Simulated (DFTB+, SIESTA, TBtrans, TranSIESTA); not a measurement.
# hexatrienedithiolate between two Al chains: electron transport, part 3 of 5

Aim: how much does the transmission of hexatrienedithiolate between two Al chains hang on the level of theory, and what does each level cost? The current runs along the third cell vector; the first and last atoms are layers of the leads.

SIESTA 5.4.2, TranSIESTA 5.4.2, TBtrans 5.4.2, DFTB+ 25.1 and DFTB+ 25.1, with a numpy script; PBE, numerical atomic orbitals (DZP), PseudoDojo norm-conserving files converted to PSML; other levels are named step by step (the session's first sound run).

So far. Step 2 (One principal layer of the lead): SIESTA lists orbital radii in bohr. The longest on the lead's atoms, 7.97 bohr, is 4.22 Å, so two such orbitals overlap up to 8.43 Å; the nearest atoms of layers two apart are 12.00 Å apart. The projectors of the pseudopotentials let the Hamiltonian reach a little farther than the overlap. Step 3 (Self-consistent junction, 0 V, case PBE, DZP): The open region is not held to a fixed charge; it ends 0.0013 electron under neutrality, which is small.

### Step 4. Transmission at zero bias, case PBE, DZP

This step: PBE, numerical atomic orbitals (DZP), PseudoDojo norm-conserving files converted to PSML; open system by non-equilibrium Green functions (TBtrans 5.4.2).

T(E) comes from the Green function of the saved Hamiltonian with both leads attached, energy by energy.

File TBT.fdf:

```
TS.Voltage 0 eV
%block TBT.k
  1 0 0 0.0
  0 1 0 0.0
  0 0 1 0.0
%endblock TBT.k
%block TBT.Contour.line
  from -2.0125 eV to 2.0125 eV
  delta 0.025 eV
  method mid-rule
%endblock TBT.Contour.line
TBT.T.Bulk true
TBT.DOS.Gf true
TBT.T.Eig 3
TBT.Elecs.Eta 0.0001 eV
TBT.DOS.A true
TBT.Current.Orb true
%include DEV.fdf
```

Launch:

```
$ OMP_NUM_THREADS=1 tbtrans TBT.fdf > dzp.tbt0.out
```

Log:

```text
[set-up: chosen lines alone; mixer, timer, moment and ruler lines and repeats of a warning are left out throughout]
                           *  WELCOME TO TBtrans  *
reinit: Reading from file TBT.fdf
reinit: System Label: DEV
tbt: Number of transport k-points = 1
tbt: Electronic temperature (reference)             =  300.0000 K
tbt: No applied bias
tbt:           >> Electrodes <<
tbt: >> Left
tbt:   Chemical shift                               =    0.000000 eV
tbt:   Electronic temperature                       =  300.000000 K
tbt:   Electrode self-energy imaginary Eta          =  0.1000E-03 eV
tbt: >> Right
tbt:   Chemical shift                               =    0.000000 eV
tbt:   Electronic temperature                       =  300.000000 K
tbt:   Electrode self-energy imaginary Eta          =  0.1000E-03 eV
ts:              >> TBtrans contour <<
 Left principal cell is perfect!
 Right principal cell is perfect!
Region (18): [A]-device
  [ 5 -- 22 ]
  [ 1 -- 4 ]
  [ 5 -- 9 ]
  [ 23 -- 26 ]
  [ 18 -- 22 ]
Region (4): [TRI] device region
tbt: [memory] sum of electrode and sparse: 1.600 MB
tbt: Estimated file size of DEV.TBT.nc: 13.985 MB
[...]
Currents (ensure entire Fermi function window):
Left -> Right, V [V] / I [A]:  0.00000     V /  0.00000     A
Left -> Right, V [V] / P [W]:  0.00000     V /  0.00000     W
```

The job ended after 5.7 s (1 MPI rank of Intel Xeon Platinum 8259CL at 2.50GHz (Skylake/Cascade Lake), shared host; peak memory 0.22 GiB).

This step gave:

* transmission at the Fermi level: 0.1473
* open channels of the lead: 1.998
* conductance: 0.1467 G₀
* thermopower: -4.491 μV/K

One spin; set to 0 where a lead has no channel. Transmission against energy, zero at the Fermi level:

```
energy (eV)  transmission
     -2.000        1.3e-5
     -1.900        7.7e-6
     -1.800        4.8e-6
     -1.700        3.0e-6
     -1.600        1.8e-6
     -1.500        1.1e-6
     -1.400        5.1e-7
     -1.300        1.0e-7
     -1.200             0
     -1.100             0
     -1.000             0
     -0.900             0
     -0.800             0
     -0.700             0
     -0.600             0
     -0.500             0
     -0.400             0
     -0.300        0.0632
     -0.200         0.111
     -0.100         0.135
      0.000         0.147
      0.100         0.153
      0.200         0.158
      0.300         0.164
      0.400         0.172
      0.500         0.185
      0.600         0.205
      0.700         0.233
      0.800         0.274
      0.900         0.333
      1.000         0.417
      1.100         0.536
      1.200         0.693
      1.300         0.866
      1.400         0.987
      1.450          1.00
      1.500         0.979
      1.600         0.855
      1.700         0.696
      1.800         0.557
      1.900         0.452
      2.000         0.378
```

Mulliken DOS an atom, one spin over height of the atomic layer and energy from the Fermi level.

log10 of the mean of each cell in states/eV. Values, 12 rows by 12 columns:
```
-0.7 -0.4 -0.9 -1.2 -1.6 -1.4 -1.4 -1.6 -1.2 -0.9 -0.4 -0.7
-0.6 -0.4 -0.8 -1.0 -1.3 -1.2 -1.2 -1.3 -1.0 -0.8 -0.4 -0.6
-0.6 -0.4 -1.0 -1.1 -1.4 -1.3 -1.3 -1.4 -1.1 -1.0 -0.4 -0.6
-0.4 -0.3 -1.0 -1.4 -1.6 -1.6 -1.6 -1.6 -1.4 -1.0 -0.3 -0.4
-0.3 -0.2 -0.9 -1.7 -1.7 -1.9 -1.9 -1.7 -1.7 -0.9 -0.2 -0.3
-0.2  0.0 -0.8 -1.8 -1.8 -2.0 -2.0 -1.8 -1.8 -0.8  0.0 -0.2
 0.1  0.0 -0.9 -1.8 -1.9 -2.1 -2.1 -1.9 -1.8 -0.9  0.0  0.1
-1.0 -1.3 -2.2 -3.0 -3.1 -3.3 -3.3 -3.1 -3.0 -2.2 -1.3 -1.0
-4.1 -4.8 -5.1 -5.7 -5.8 -5.7 -5.7 -5.8 -5.7 -5.1 -4.8 -4.1
-2.3 -2.1 -2.1 -2.5 -2.8 -2.6 -2.6 -2.8 -2.5 -2.1 -2.1 -2.3
-1.3 -1.4 -1.7 -3.0 -3.1 -4.5 -4.5 -3.1 -3.0 -1.7 -1.4 -1.3
-1.1 -1.2 -1.4 -2.8 -2.9 -4.2 -4.2 -2.9 -2.8 -1.4 -1.2 -1.1
```
Columns: height of the atomic layer (Å) from 10.8 to 27.3 (not evenly spaced); rows upwards: energy from the Fermi level (eV) from -2 to 2.

One spin. Open channels of the lead against energy, zero at the Fermi level:

energy (eV), open channels of the lead and a bar:
```
   -2.000       1.00 ##########
   -1.900       1.00 ##########
   -1.800       1.00 ##########
   -1.700       1.00 ##########
   -1.600       1.00 ##########
   -1.500       1.00 ##########
   -1.400       1.00 ##########
   -1.300       1.00 ##########
   -1.200       0.00 
   -1.100       0.00 
   -1.000       0.00 
   -0.900       0.00 
   -0.800       0.00 
   -0.700       0.00 
   -0.600       0.00 
   -0.500       0.00 
   -0.400       0.00 
   -0.300       2.00 ####################
   -0.200       2.00 ####################
   -0.100       2.00 ####################
    0.000       2.00 ####################
    0.100       2.00 ####################
    0.200       2.00 ####################
    0.300       2.00 ####################
    0.400       2.00 ####################
    0.500       2.00 ####################
    0.600       2.00 ####################
    0.700       2.00 ####################
    0.800       2.00 ####################
    0.900       2.99 ##############################
    1.000       3.00 ##############################
    1.100       3.00 ##############################
    1.200       3.00 ##############################
    1.300       3.00 ##############################
    1.400       3.00 ##############################
    1.500       3.00 ##############################
    1.600       3.00 ##############################
    1.700       3.00 ##############################
    1.800       3.00 ##############################
    1.900       3.00 ##############################
    2.000       3.00 ##############################
```

One spin; device region. The density of states, device by energy, zero at the Fermi level; read off at these points:

energy (eV), density of states, device (states/eV) and a bar:
```
    -2.00       0.41 ##
    -1.90       0.38 ##
    -1.80       0.34 ##
    -1.70       0.30 ##
    -1.60       0.26 ##
    -1.50       0.22 #
    -1.40       0.16 #
    -1.30       0.08 
    -1.23       0.33 ##
    -1.20       0.00 
    -1.10       0.00 
    -1.00       0.00 
    -0.90       0.00 
    -0.80       0.00 
    -0.70       0.00 
    -0.60       0.00 
    -0.50       0.00 
    -0.40       0.00 
    -0.30       4.19 #########################
    -0.20       5.01 ##############################
    -0.18       5.02 ##############################
    -0.10       4.88 #############################
     0.00       4.42 ##########################
     0.10       3.90 #######################
     0.20       3.45 #####################
     0.30       3.12 ###################
     0.40       2.91 #################
     0.50       2.80 #################
     0.60       2.71 ################
     0.70       2.59 ###############
     0.80       2.43 ###############
     0.90       2.18 #############
     1.00       2.16 #############
     1.10       2.21 #############
     1.20       2.32 ##############
     1.30       2.47 ###############
     1.40       2.57 ###############
     1.42       2.58 ###############
     1.50       2.54 ###############
     1.60       2.38 ##############
     1.70       2.18 #############
     1.80       2.03 ############
     1.90       1.92 ###########
     2.00       1.85 ###########
```

The eigenchannel transmission by energy, zero at the Fermi level:

| energy (eV) | channel 1 | channel 2 | channel 3 |
| --- | --- | --- | --- |
| -2.000 | 1.3e-5 | 6.4e-14 | 9.7e-15 |
| -1.800 | 4.8e-6 | 6.4e-14 | 1.6e-14 |
| -1.600 | 1.8e-6 | 6.4e-14 | 5.4e-14 |
| -1.400 | 5.1e-7 | 5.0e-13 | 6.4e-14 |
| -1.200 | 5.2e-11 | 6.6e-14 | 5.1e-14 |
| -1.000 | 3.1e-12 | 6.5e-14 | 9.9e-15 |
| -0.800 | 5.6e-12 | 7.0e-14 | 1.7e-14 |
| -0.600 | 4.1e-11 | 2.5e-13 | 5.5e-14 |
| -0.400 | 1.5e-8 | 2.0e-10 | 6.2e-14 |
| -0.200 | 0.109 | 0.00214 | 6.4e-14 |
| 0.000 | 0.145 | 0.00188 | 6.8e-14 |
| 0.200 | 0.157 | 6.7e-4 | 9.5e-14 |
| 0.400 | 0.172 | 5.0e-5 | 1.0e-12 |
| 0.600 | 0.205 | 1.1e-5 | 5.7e-12 |
| 0.800 | 0.274 | 3.3e-4 | 3.6e-13 |
| 1.000 | 0.416 | 8.7e-4 | 6.5e-8 |
| 1.200 | 0.692 | 9.9e-4 | 6.1e-8 |
| 1.400 | 0.986 | 0.00117 | 4.1e-8 |
| 1.600 | 0.853 | 0.00141 | 2.7e-8 |
| 1.800 | 0.555 | 0.00173 | 2.0e-8 |
| 2.000 | 0.376 | 0.00214 | 1.8e-8 |

The conductance is 0.147 G0. The largest eigenchannels at the Fermi level pass 0.15 and 0.0019. The thermopower is negative, since T(E) rises through the Fermi level. By hand: With G0 = 2e²/h = 77.48 µS, G = 0.147 × 77.48 µS = 11.4 µS, a resistance of 88.0 kΩ. Mott's formula S = −(π²k²T/3e) d ln T/dE has the factor 7.33 µV/K × eV at 300 K; T(−0.05 eV) = 0.1424 and T(+0.05 eV) = 0.1508 give a slope of 0.570 per eV and S ≈ -4.18 µV/K, against -4.49 from the full integral. The shot noise follows from the channels: F = ΣT(1 − T)/ΣT = 0.126 / 0.147 = 0.86.

### Step 5. The junction at zero bias, case basis SZ

This step: PBE, numerical atomic orbitals (SZ), PseudoDojo norm-conserving files converted to PSML; open system by non-equilibrium Green functions (TranSIESTA 5.4.2).

Changed here: basis SZ. A smaller basis is cheaper as a rule and a larger one more complete; the conductance shows what that is worth. The electrode was run again at this level first.

File DEV.fdf:

```
SystemLabel DEV
NumberOfAtoms 26
NumberOfSpecies 4
%block ChemicalSpeciesLabel
  1 13 Al
  2 16 S
  3 6 C
  4 1 H
%endblock ChemicalSpeciesLabel
LatticeConstant 1.0 Ang
%block LatticeVectors
  11.693629 0.000000 0.000000
  0.000000 9.000000 0.000000
  0.000000 0.000000 38.147042
%endblock LatticeVectors
AtomicCoordinatesFormat Ang
%block AtomicCoordinatesAndAtomicSpecies
  5.846814 4.500000 1.200000 1
  5.846814 4.500000 3.600000 1
  5.846814 4.500000 6.000000 1
  5.846814 4.500000 8.400000 1
  5.846814 4.500000 10.800000 1
  5.846814 4.500000 13.200000 1
  4.290891 4.499981 14.755346 2
  4.237791 4.499979 16.484187 3
  6.327444 4.499989 16.784808 4
  3.250008 4.499972 16.936359 4
  5.341562 4.499984 17.244654 3
  5.295238 4.499981 18.691588 3
  7.382790 4.499989 18.990595 4
  4.310849 4.499975 19.156447 4
  6.398401 4.499983 19.455453 3
  6.352075 4.499977 20.902388 3
  8.443629 4.499976 21.210688 4
  5.366192 4.499973 21.362232 4
  7.455844 4.499974 21.662857 3
  7.402740 4.499963 23.391699 2
  5.846814 4.500000 24.947042 1
  5.846814 4.500000 27.347042 1
  5.846814 4.500000 29.747042 1
  5.846814 4.500000 32.147042 1
  5.846814 4.500000 34.547042 1
  5.846814 4.500000 36.947042 1
%endblock AtomicCoordinatesAndAtomicSpecies
XC.Functional GGA
XC.Authors PBE
PAO.BasisSize SZ
PAO.EnergyShift 0.01 Ry
PAO.SplitNorm 0.15
Mesh.Cutoff 250 Ry
ElectronicTemperature 300 K
Spin non-polarized
MaxSCFIterations 200
SCF.MustConverge true
SCF.DM.Tolerance 0.002
SCF.H.Tolerance 0.03 eV
TS.SCF.DM.Tolerance 0.0001
TS.SCF.H.Tolerance 2.205e-04 Ry
SCF.Mixer.Method Pulay
SCF.Mixer.Weight 0.1
SCF.Mixer.History 10
WriteMullikenPop 1
%block kgrid.MonkhorstPack
  1 0 0 0.0
  0 1 0 0.0
  0 0 4 0.0
%endblock kgrid.MonkhorstPack
%block TS.Elecs
  Left
  Right
%endblock TS.Elecs
%block TS.Elec.Left
  HS ELEC.TSHS
  chemical-potential Left
  semi-inf-direction -A3
  electrode-position 1
  bulk true
  Eta 0.0001 eV
  Out-of-core true
  tbt.Out-of-core false
%endblock TS.Elec.Left
%block TS.Elec.Right
  HS ELEC.TSHS
  chemical-potential Right
  semi-inf-direction +A3
  electrode-position end -1
  bulk true
  Eta 0.0001 eV
  Out-of-core true
  tbt.Out-of-core false
%endblock TS.Elec.Right
%block TS.ChemPots
  Left
  Right
%endblock TS.ChemPots
%block TS.ChemPot.Left
  mu V/2
  contour.eq
    begin
      C-Left
      T-Left
    end
%endblock TS.ChemPot.Left
%block TS.Contour.C-Left
  part circle
  from -40.0 eV + V/2 to -10 kT + V/2
  points 25
  method g-legendre
%endblock TS.Contour.C-Left
%block TS.Contour.T-Left
  part tail
  from prev to inf
  points 10
  method g-fermi
%endblock TS.Contour.T-Left
%block TS.ChemPot.Right
  mu -V/2
  contour.eq
    begin
      C-Right
      T-Right
    end
%endblock TS.ChemPot.Right
%block TS.Contour.C-Right
  part circle
  from -40.0 eV - V/2 to -10 kT - V/2
  points 25
  method g-legendre
%endblock TS.Contour.C-Right
%block TS.Contour.T-Right
  part tail
  from prev to inf
  points 10
  method g-fermi
%endblock TS.Contour.T-Right
TS.Elecs.Neglect.Principal true
TS.Contours.Eq.Pole 2.5 eV
%block TS.Contours.nEq
  neq
%endblock TS.Contours.nEq
%block TS.Contour.nEq.neq
  part line
  from -|V|/2 - 5 kT to |V|/2 + 5 kT
  delta 0.02 eV
  method mid-rule
%endblock TS.Contour.nEq.neq
Diag.ParallelOverK true
SaveElectrostaticPotential true
DM.UseSaveDM true
SolutionMethod transiesta
TS.Voltage 0 eV
TS.SCF.dQ.Converge false
TS.Contours.nEq.Eta 0.005 eV
```

Launch:

```
$ OMP_NUM_THREADS=1 siesta DEV.fdf > szp.scf0.out
```

Log:

```text
[...]
initatomlists: Number of atoms, orbitals, and projectors:     26    86   330
siesta: k-grid: Number of k-points = 3
ts: Voltage                                         =    0.0000 Volts
Attempting to read DM, EDM from TSDE file... Failed...
Attempting to read DM from file... Failed...
InitMesh: MESH = 120 x 90 x 384 = 4147200
[...]
iscf     Eharris(eV)        E_KS(eV)     FreeEng(eV)     dDmax    Ef(eV) dHmax(eV)
[...]
ts-scf:    8    -2613.367872    -2613.363076    -2613.363076  0.000432 -4.591953  0.001415
[...]
ts-q:    52.770    10.814     1.219    10.815     1.219 -0.273E-02
ts-scf:   11    -2613.364035    -2613.364362    -2613.364362  0.000070 -4.591953  0.000284
[...]
SCF Convergence by DM+H criterion
max |DM_out - DM_in|         :     0.0000701234
max |H_out - H_in|      (eV) :     0.0002842017
     Q(TS) - Q(dev)          :    -0.0027317361
SCF cycle converged after 11 iterations
Total charge                  [Q]  :     77.99727
Excess charge                [dQ]  : -2.73174E-03
siesta:         Total =   -2385.413686
siesta:         Fermi =      -4.591953
dhscf: Vacuum level (max, mean) =    0.520412   -0.013988 eV
Job completed
```

Wall time 2.5 min (1 MPI rank); peak memory 0.67 GiB.

Numbers from this step:

| Property | Result |
| --- | --- |
| orbitals | 86 |
| excess charge of the open region | -0.00273 e |

The open region is not held to a fixed charge; it ends 0.0027 electron under neutrality, which is small. The largest force on an atom between the electrode layers and over 3 Å from them is 4.0 eV/Å, so this geometry lies far from its minimum at this level.

### Step 6. Transmission at zero bias, case basis SZ

This step: PBE, numerical atomic orbitals (SZ), PseudoDojo norm-conserving files converted to PSML; open system by non-equilibrium Green functions (TBtrans 5.4.2).

TBT.fdf is that of step 4.

Launch:

```
$ OMP_NUM_THREADS=1 tbtrans TBT.fdf > szp.tbt0.out
```

Log:

```text
[set-up: chosen lines alone; mixer, timer, moment and ruler lines and repeats of a warning are left out throughout]
                           *  WELCOME TO TBtrans  *
reinit: Reading from file TBT.fdf
reinit: System Label: DEV
tbt: Number of transport k-points = 1
tbt: Electronic temperature (reference)             =  300.0000 K
tbt: No applied bias
tbt:           >> Electrodes <<
tbt: >> Left
tbt:   Chemical shift                               =    0.000000 eV
tbt:   Electronic temperature                       =  300.000000 K
[...]
tbt:   Electronic temperature                       =  300.000000 K
tbt:   Electrode self-energy imaginary Eta          =  0.1000E-03 eV
ts:              >> TBtrans contour <<
 Left principal cell is perfect!
 Right principal cell is perfect!
Region (18): [A]-device
  [ 5 -- 22 ]
  [ 1 -- 4 ]
  [ 5 -- 9 ]
  [ 23 -- 26 ]
  [ 18 -- 22 ]
Region (4): [TRI] device region
tbt: [memory] sum of electrode and sparse: 148.828 kB
tbt: Estimated file size of DEV.TBT.nc: 1.276 MB
[...]
Currents (ensure entire Fermi function window):
Left -> Right, V [V] / I [A]:  0.00000     V /  0.00000     A
Left -> Right, V [V] / P [W]:  0.00000     V /  0.00000     W
```

Run time: 1.3 s. Hardware: 1 MPI rank; peak memory 0.23 GiB.

One spin; set to 0 where a lead has no channel. Table of transmission by energy, zero at the Fermi level:

| energy (eV) | transmission |
| --- | --- |
| -2.000 | 4.0e-6 |
| -1.900 | 2.4e-6 |
| -1.800 | 1.4e-6 |
| -1.700 | 7.7e-7 |
| -1.600 | 3.4e-7 |
| -1.500 | 2.8e-8 |
| -1.400 | 0 |
| -1.300 | 0 |
| -1.200 | 0 |
| -1.100 | 0 |
| -1.000 | 0 |
| -0.900 | 0 |
| -0.800 | 0 |
| -0.700 | 0 |
| -0.600 | 0 |
| -0.500 | 0 |
| -0.400 | 0.00998 |
| -0.300 | 0.110 |
| -0.200 | 0.169 |
| -0.100 | 0.204 |
| 0.000 | 0.228 |
| 0.100 | 0.246 |
| 0.200 | 0.265 |
| 0.300 | 0.289 |
| 0.400 | 0.322 |
| 0.500 | 0.368 |
| 0.600 | 0.432 |
| 0.700 | 0.522 |
| 0.800 | 0.643 |
| 0.900 | 0.790 |
| 1.000 | 0.931 |
| 1.100 | 1.000 |
| 1.200 | 0.946 |
| 1.300 | 0.802 |
| 1.400 | 0.641 |
| 1.500 | 0.505 |
| 1.600 | 0.403 |
| 1.700 | 0.329 |
| 1.800 | 0.277 |
| 1.900 | 0.240 |
| 2.000 | 0.214 |

The conductance is 0.227 G0, 1.5 times that of the case PBE, DZP. At the Fermi level one eigenchannel carries it, with T = 0.23. The thermopower is negative, since T(E) rises through the Fermi level.

(Part 3 of 5 ends here.)

[Logs are printed without paths, hosts, clocks, repeated set-up lines and the standing remarks that a program may print on its own settings, such as how far it seeks lower states.]

[Hosts, paths, dates, database ids (printed as entryN), source tags and the programs' standing remarks are cut or masked in the printed files.]

[The hand estimate by Mott's formula is printed only where it lies within 25 % of the full integral.]
